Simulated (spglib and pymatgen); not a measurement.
## CsDy(MoO$_{4}$)$_{2}$ in P2/c

Space group P2/c (No. 13); a = 9.7736 Å, b = 5.0954 Å, c = 8.1789 Å, α = 90.00°, β = 92.00°, γ = 90.00°

```csv
atom,site,symmetry,x,y,z
Cs,2f,2,0.5000,0.0373,0.7500
Dy,2e,2,0.0000,0.0010,0.2500
Mo,4g,1,0.1925,0.5229,0.0083
O,4g,1,0.1821,0.7407,0.1822
O,4g,1,0.0665,0.2475,0.0029
O,4g,1,0.3581,0.3902,0.0166
O,4g,1,0.1824,0.2606,0.3331
```

### Question
How many optical modes are there at Γ, of which symmetry, and which show in IR and Raman spectra?

### Answer
Point group 2/m, 24 atoms in the primitive cell, 72 modes. Γ = 17Ag + 19Bg + 17Au + 19Bu. Acoustic: Au + 2Bu. IR active: 16Au + 17Bu. Raman active: 17Ag + 19Bg. Silent: none. (Labels as in phonopy's character tables, standard setting.)

### Question
State what symmetry allows for the dielectric, piezoelectric and elastic tensors.

### Answer
| Quantity | Result |
|---|---|
| Point group | 2/m |
| Centre of inversion | yes |
| Chiral (Sohncke) group | no |
| Spontaneous polarisation | forbidden |
| Dielectric tensor | 4 independent; non-zero ε11, ε22, ε33, ε13 |
| Piezoelectric tensor | all zero |
| Elastic tensor | 13 independent; non-zero C11, C12, C13, C15, C22, C23, C25, C33, C35, C44, C46, C55, C66 |

(Cartesian frame: b along y, a along x; Voigt indices.)

The structure is the DFT-relaxed one (GGA, GGA+U or r2SCAN) of Materials Project entry mp-572231. (spglib and pymatgen; tolerance 0.01 Å.)
